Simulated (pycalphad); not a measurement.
## Effect of Cu content in Ni-Cu

CALPHAD calculation (pycalphad, COST 507 light-alloy database (1999)), 1 atm. The data set is of 1999 and partly superseded. Phase fractions are per mole of atoms. Kinetics are ignored, which matters at the lower temperatures.

```tsv
alloy	liquidus (K)	first solid	solidus (K)	phases at 850 K
Ni-9.05Cu (at.%)	…	fcc	…	fcc 1.00
Ni-12.07Cu (at.%)	1693	fcc	1682	fcc 1.00
Ni-18.1Cu (at.%)	1676	fcc	1658	fcc 1.00
Ni-24.14Cu (at.%)	1659	fcc	1634	fcc 1.00
Ni-36.21Cu (at.%)	1626	fcc	1586	fcc 1.00
Ni-48.28Cu (at.%)	1590	fcc	1541	fcc 1.00
```

Fill in the missing entries.


- Ni-9.05Cu (at.%), liquidus (K): 1702
- Ni-9.05Cu (at.%), solidus (K): 1694
